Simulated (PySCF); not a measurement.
Gas-phase reaction: 6 CH3SiH2 + 2 C3H4 (allene) = 5 (CH3)2Si + ethylsilane

Energies from PySCF, thermal terms from the rigid-rotor harmonic-oscillator model, ideal gas at 1 bar. † marks an energy on the PBE0/def2-TZVP geometry and frequencies. MP2 and CCSD(T) freeze the core. Open shells (unrestricted): CH3SiH2 (multiplicity 2); the rest are closed-shell singlets. CH3SiH2, (CH3)2Si: computed as isolated molecules; such fragments, hydroxides, amides, oligomers or adducts are transient or little studied in the gas. MP2 isn't extrapolated to the basis-set limit. CCSD(T) isn't extrapolated to the basis-set limit.

MP2/def2-TZVPP† gives ΔH°(298 K) = -510 kJ.

Q: What do CCSD(T)/def2-SVP†, PBE0/def2-QZVP†, ωB97X-V/def2-TZVP† give?

A: CCSD(T)/def2-SVP†: -481 kJ; PBE0/def2-QZVP†: -466 kJ; ωB97X-V/def2-TZVP†: -529 kJ. For scale, ΔH°(298 K) is -510 kJ at this level, -589 kJ at ωB97M-V/def2-TZVP†, and runs from -589 to -216 kJ over the 20 levels computed.
